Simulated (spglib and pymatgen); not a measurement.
Total pair distribution g(r) of the ideal crystal, all pairs weighted alike, broadened by a Gaussian of σ = 0.08 Å:

```
r (Å) | g(r)
      1.4 |  0.00
      1.5 |  0.01
      1.6 | # 0.15
      1.7 | ######## 0.87
      1.8 | ########### 1.25
      1.9 | ###### 0.70
      2.0 | ### 0.32
      2.1 | ############ 1.36
      2.2 | ############################ 3.10
      2.3 | ##################### 2.29
      2.4 | ##### 0.60
      2.5 |  0.05
      2.6 | # 0.08
      2.7 | ####### 0.76
      2.8 | ####################### 2.55
      2.9 | ############################## 3.28
      3.0 | ############ 1.27
      3.1 | # 0.13
      3.2 |  0.01
      3.3 | # 0.13
      3.4 | ##### 0.57
      3.5 | ########## 1.11
      3.6 | ############## 1.50
      3.7 | ############# 1.46
      3.8 | ######### 1.03
      3.9 | ###### 0.64
      4.0 | ######### 1.04
      4.1 | ########## 1.11
      4.2 | ####### 0.75
      4.3 | #### 0.46
      4.4 | #### 0.44
      4.5 | ####### 0.72
      4.6 | ############# 1.39
      4.7 | ################### 2.06
      4.8 | ############## 1.55
      4.9 | ######### 1.01
      5.0 | ########## 1.05
      5.1 | ######## 0.92
      5.2 | ##### 0.57
      5.3 | #### 0.44
      5.4 | ######## 0.84
      5.5 | ############# 1.46
      5.6 | ############ 1.28
      5.7 | ######## 0.88
      5.8 | ########## 1.04
      5.9 | ######## 0.90
      6.0 | ####### 0.80
```

Task: Pick the candidate that matches the pair distribution.
A) Mn(BW)2, P4/mbm (No. 127), a = b = 5.8114 Å, c = 3.1560 Å, α = β = γ = 90.00°
B) B4OsW, P-6m2 (No. 187), a = b = 2.9204 Å, c = 7.5235 Å, α = β = 90.00°, γ = 120.00°
C) B5Ir3W2, Imm2 (No. 44), a = 2.8845 Å, b = 15.7292 Å, c = 4.7092 Å, α = β = γ = 90.00°
D) Fe(BW)2, Immm (No. 71), a = 3.1521 Å, b = 4.5628 Å, c = 7.0992 Å, α = β = γ = 90.00°

Result: C, B5Ir3W2, Imm2 (No. 44), a = 2.8845 Å, b = 15.7292 Å, c = 4.7092 Å, α = β = γ = 90.00°

Other candidates: Mn(BW)2, DFT-relaxed, Materials Project mp-19789; Fe(BW)2, DFT-relaxed, Materials Project mp-1068296; B4OsW, DFT-relaxed, Materials Project mp-1228631.

Coordinates from mp-1228672 of the Materials Project (computed, not measured). By spglib and pymatgen, symprec 0.01 Å.
